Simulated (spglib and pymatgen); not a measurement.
**Ba2PrSbO6 structure problem**

The cell below is in an arbitrary setting: basis, origin, orientation and order of atoms are not standard.

```cif
data_Ba2O6PrSb
_chemical_formula_sum 'Ba2 O6 Pr1 Sb1'
_space_group_name_H-M_alt 'P 1'
_space_group_IT_number 1
_cell_length_a 6.13192
_cell_length_b 6.13192
_cell_length_c 6.13192
_cell_angle_alpha 60.394
_cell_angle_beta 60.393
_cell_angle_gamma 60.393
loop_
_space_group_symop_operation_xyz
  'x, y, z'
loop_
_atom_site_label
_atom_site_type_symbol
_atom_site_fract_x
_atom_site_fract_y
_atom_site_fract_z
_atom_site_occupancy
Ba1 Ba 0.16276 0.74256 0.19611 1
Ba2 Ba 0.66539 0.24519 0.69874 1
O1 O 0.10080 0.26574 0.22223 1
O2 O 0.14222 0.21907 0.76070 1
O3 O 0.63927 0.30716 0.17556 1
O4 O 0.18889 0.68060 0.71928 1
O5 O 0.72736 0.72202 0.67261 1
O6 O 0.68594 0.76869 0.13414 1
Pr1 Pr 0.41408 0.99388 0.44742 1
Sb1 Sb 0.91408 0.49388 0.94742 1
```

**Question.** Find the space group, the conventional cell and the occupied Wyckoff positions.

**Answer.** Trigonal, point group -3, Pearson symbol hR10; the primitive cell holds 10 atoms. Sites, in one of the equivalent choices of origin:

Space group R-3, hexagonal axes (No. 148); a = b = 6.168 Å, c = 14.975 Å, α = β = 90.00°, γ = 120.00°

```csv
atom,site,symmetry,x,y,z
Ba,6c,3.,0.0000,0.0000,0.2513
Pr,3a,-3.,0.0000,0.0000,0.0000
Sb,3b,-3.,0.0000,0.0000,0.5000
O,18f,1,0.1363,0.3607,0.0889
```

The structure is the DFT-relaxed one (GGA, GGA+U or r2SCAN) of Materials Project entry mp-6692. Analysis: spglib and pymatgen, 0.01 Å.
